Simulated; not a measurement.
# Stack of 1T-SbTeCl under Sb2Se3 quintuple layer, shifted by two thirds of the diagonal in a perpendicular field, part 2 of 2

What dipole does a perpendicular field induce in the stack of 1T-SbTeCl under Sb2Se3 quintuple layer, shifted by two thirds of the diagonal, and does the gap follow? A positive field points along +c.

Plane-wave DFT, r2SCAN-D4, built-in PAW (the session's first sound run).

So far. Step 14 (Same geometry, cutoff 420 eV, functional PBE (run 2)): The dipole is -0.0247 e·Å. Step 15 (Response at this level): The induced dipole is that of a conductor 14.39 Å thick.

## Step 16: Same geometry, cutoff 500 eV, functional r2SCAN

This step: plane-wave DFT, r2SCAN, built-in PAW.

The geometry is kept and the functional is r2SCAN; other changes against the main runs: SCF threshold 1.0e-10 → 1.0e-09 eV, k-mesh 12×12×1 → 6×6×1 and no dispersion term, which doesn't act on the electrons.

Input file input.yaml:

```yaml
crystal:
  lattice:
    - [4.0678699016, 0.0, 0.0]
    - [-2.0339349508, 3.5228786741, 0.0]
    - [0.0, 0.0, 31.4605635149]
  atoms:
    - { symbol: Cl, position: [0.6666666667, 0.3333333333, 0.2860724346] }
    - { symbol: Sb, position: [0.0, 0.0, 0.3383344785] }
    - { symbol: Te, position: [0.3333333333, 0.6666666667, 0.3945446958] }
    - { symbol: Se, position: [0.0, 0.0, 0.4983914583] }
    - { symbol: Sb, position: [0.3333333333, 0.6666666667, 0.5469189616] }
    - { symbol: Se, position: [0.6666666667, 0.3333333333, 0.6061793576] }
    - { symbol: Sb, position: [0.0, 0.0, 0.6655989018] }
    - { symbol: Se, position: [0.3333333333, 0.6666666667, 0.7139275654] }
kpoints:
  mp_grid: { grid: [6, 6, 1] }
hamiltonian:
  xc: r2scan
scf:
  occupations: { method: fermi_dirac, width: 0.02585 }
  convergence: { dr2_threshold: 1.0e-09 }
efield:
  axis: 3
  dipole_correction: true
  ramp_position: 0.965
  ramp_width: 0.0757
  amplitude: 0.1
output:
  write_potential: true
  write_density: true
  volumetric_format: npy
```

Started as:

```
$ dft run input.yaml --threads 8 --pin off --max-ram 12288MiB --backend cpu --events-out ev --progress --plain --runs-dir out
```

Wall time 18 s (8 threads of Intel Xeon Platinum 8259CL at 2.50GHz (Skylake/Cascade Lake), shared host); peak memory 2.2 GiB.

The dipole is 0.209 e·Å.

## Step 17: Same geometry, cutoff 500 eV, functional r2SCAN (run 2)

input.yaml: that of step 16 with these lines changed.

```diff
@@ -26,3 +26,3 @@
   ramp_width: 0.0757
-  amplitude: 0.1
+  amplitude: -0.1
 output:
```

Elapsed: 18 s, on 8 threads; peak memory 2.2 GiB.

The dipole is -0.0159 e·Å.

## Step 18: Response at this level

This step: plane-wave DFT, r2SCAN, built-in PAW; response to a field along the normal, atoms held.

The induced dipole is that of a conductor 14.20 Å thick.

## Step 19: Same geometry, cutoff 420 eV, functional HSE06

This step: plane-wave DFT, HSE06, built-in PAW.

The geometry is kept and the functional is HSE06; other changes against the main runs: SCF threshold 1.0e-10 → 1.0e-09 eV, cutoff 500 → 420, k-mesh 12×12×1 → 6×6×1 and no dispersion term, which doesn't act on the electrons.

input.yaml: that of step 17 with these lines changed.

```diff
@@ -17,3 +17,3 @@
 hamiltonian:
-  xc: r2scan
+  xc: hse06
 scf:
@@ -26,3 +26,3 @@
   ramp_width: 0.0757
-  amplitude: -0.1
+  amplitude: 0.1
 output:
```

The job ended after 2.2 min (8 threads; peak memory 8.3 GiB).

The dipole is 0.217 e·Å.

## Step 20: Same geometry, cutoff 420 eV, functional HSE06 (run 2)

input.yaml: that of step 19 with these lines changed.

```diff
@@ -26,3 +26,3 @@
   ramp_width: 0.0757
-  amplitude: 0.1
+  amplitude: -0.1
 output:
```

Run time: 2.2 min. Hardware: 8 threads; peak memory 8.3 GiB; 16 min of CPU time.

The dipole is -0.00672 e·Å.

## Step 21: The series together

Times are for 8 threads of Intel Xeon Platinum 8259CL at 2.50GHz (Skylake/Cascade Lake), shared host. The series side by side:

```tsv
no.	functional	field	dipole along the normal (e·Å)	time	memory (GiB)
1	lda	0.1 V/Å	0.2001	7.2 s	1.3
2	lda	-0.1 V/Å	-0.02897	6.8 s	1.3
3	pbe	0.1 V/Å	0.2033	7 s	1.4
4	pbe	-0.1 V/Å	-0.02467	7.2 s	1.3
5	r2scan	0.1 V/Å	0.2090	18 s	2.2
6	r2scan	-0.1 V/Å	-0.01590	18 s	2.2
7	hse06	0.1 V/Å	0.2170	2.2 min	8.3
8	hse06	-0.1 V/Å	-0.006722	2.2 min	8.3
```

## Step 22: Response at this level

This step: plane-wave DFT, HSE06, built-in PAW; response to a field along the normal, atoms held.

The induced dipole is that of a conductor 14.12 Å thick.

## Step 23: The same run with other settings: basis.xc_grid = 3 and accuracy = "high"

This step: plane-wave DFT, r2SCAN-D4, built-in PAW.

A run with a changed input: it repeats the earlier run at 0.03 V/Å with basis.xc_grid to 3 and accuracy to high.

input.yaml, the sections that differ from step 20:

```yaml
kpoints:
  mp_grid: { grid: [12, 12, 1] }
  band_path:
    path: [[0, 0, 0], [0.5, 0, 0], [0.33333333, 0.33333333, 0], [0, 0, 0]]
    npoints: 16
hamiltonian:
  xc: r2scan
  dispersion: d4
scf:
  occupations: { method: fermi_dirac, width: 0.02585 }
  convergence: { dr2_threshold: 1.0e-10 }
efield:
  axis: 3
  dipole_correction: true
  ramp_position: 0.97
  ramp_width: 0.06
  amplitude: 0.03
basis:
  xc_grid: 3
accuracy: high
# crystal, output: as in step 20
```

It took 66 s on 8 threads; peak memory 3.3 GiB.

Numbers from this step:

```yaml
dipole_along_the_normal: 0.1315 e·Å
gap_along_the_path: 0.5516 eV
smallest_direct_gap_along_the_path: 0.5867 eV
gap_the_smaller_of_path_and_mesh: 0.5516 eV
```

Electronic bands along the path, in eV, zero at the Fermi level of the run, which the smearing sets inside the gap:

```tsv
point	band 55	band 56	band 57	band 58	band 59	band 60	band 61	band 62
Γ	-1.02	-0.89	-0.89	-0.33	0.26	1.12	1.12	1.72
halfway	-1.75	-1.41	-0.66	-0.46	0.97	1.76	1.92	2.22
M	-1.95	-1.74	-1.53	-0.95	0.97	1.94	2.03	2.42
halfway	-2.00	-1.61	-0.98	-0.69	1.64	1.72	2.40	2.63
K	-2.12	-1.17	-0.97	-0.75	1.59	2.43	2.44	2.47
halfway	-1.74	-1.02	-0.76	-0.47	1.34	1.76	2.19	2.45
Γ	-1.02	-0.89	-0.89	-0.33	0.26	1.12	1.12	1.72
```

```tsv
quantity	this run	earlier run	difference
dipole along the normal (e·Å)	0.1315	0.1315	1.9e-6
gap along the path (eV)	0.5516	0.5516	0
smallest direct gap along the path (eV)	0.5867	0.5867	0
```

Nothing in the table moves by 0.01 in its unit (for the dipole 0.5 % and 5e-5 e·Å).

## Step 24: Varying the input

Another changed input: it repeats the earlier run at 0.03 V/Å with basis.ecutrho_ratio to 9, scf.mixing.algorithm to msr1, scf.mixing.beta to 0.5, scf.mixing.ndim to 16 and crystal.symmetry to detect: false.

input.yaml: that of step 23 with these lines changed.

```diff
@@ -14,2 +14,3 @@
     - { symbol: Se, position: [0.3333333333, 0.6666666667, 0.7139275654] }
+  symmetry: { detect: false }
 kpoints:
@@ -25,2 +26,3 @@
   convergence: { dr2_threshold: 1.0e-10 }
+  mixing: { algorithm: msr1, beta: 0.5, ndim: 16 }
 efield:
@@ -36,3 +38,2 @@
 basis:
-  xc_grid: 3
-accuracy: high
+  ecutrho_ratio: 9
```

Elapsed: 3.5 min, on 8 threads; peak memory 6.1 GiB; 26 min of CPU time.

The electronic bands at the labelled points (eV, zero at the Fermi level of the run, which the smearing sets inside the gap):

(Unchanged from step 23.)

```tsv
quantity	this run	earlier run	difference
dipole along the normal (e·Å)	0.1315	0.1315	5.4e-6
gap along the path (eV)	0.5516	0.5516	-1.0e-6
smallest direct gap along the path (eV)	0.5867	0.5867	-2.0e-6
```

Nothing in the table moves by 0.01 in its unit (for the dipole 0.5 % and 5e-5 e·Å). The run took 17 SCF cycles against 18.

The path shows an indirect gap of 0.55 eV (valence top between Γ and M, conduction bottom at Γ). The least direct gap is 0.59 eV.

## Step 25: Summary of results

| Property | Result |
| --- | --- |
| gap without field | 0.540 eV |
| ionisation energy, upper face | 5.48 eV |
| electron affinity, upper face | 4.94 eV |
| step between the vacuum levels | -1.24 eV |
| equivalent conductor thickness, atoms held | 14.1 Å |
| equivalent conductor thickness, LDA | 14.5 Å |
| equivalent conductor thickness, PBE | 14.4 Å |
| equivalent conductor thickness, r2SCAN | 14.2 Å |
| equivalent conductor thickness, HSE06 | 14.1 Å |

The induced dipole equals that of a perfect conductor 14.15 Å thick, while the outer atoms lie 13.46 Å apart; an out-of-plane ε follows only once a thickness t is chosen, by 1 − 1/ε = 14.15 Å / t. The two faces differ: the vacuum level above lies 1.24 eV lower than the one below. The gap goes from 0.54 eV to 0.43 eV at -0.25 V/Å. Across the functionals the thickness runs from 14.12 to 14.46 Å; those runs use a coarser k-mesh, so they are to be compared with each other. With the field reversed the gap is 0.63 eV at 0.25 V/Å. Semilocal functionals give gaps that are too small, and excitons are not included. Spin-orbit coupling is left out, which matters for the bands of elements this heavy.

[Logs are printed without paths, hosts, clocks, repeated set-up lines and the standing remarks that a program may print on its own settings, such as how far it seeks lower states.]

[Hosts, paths, dates, database ids (printed as entryN), source tags and the programs' standing remarks are cut or masked in the printed files.]

[Maps of the electrostatic potential energy from the program leave out the sawtooth potential of an applied field or a dipole correction, so their vacuum need not be flat; planar profiles and work functions include it.]
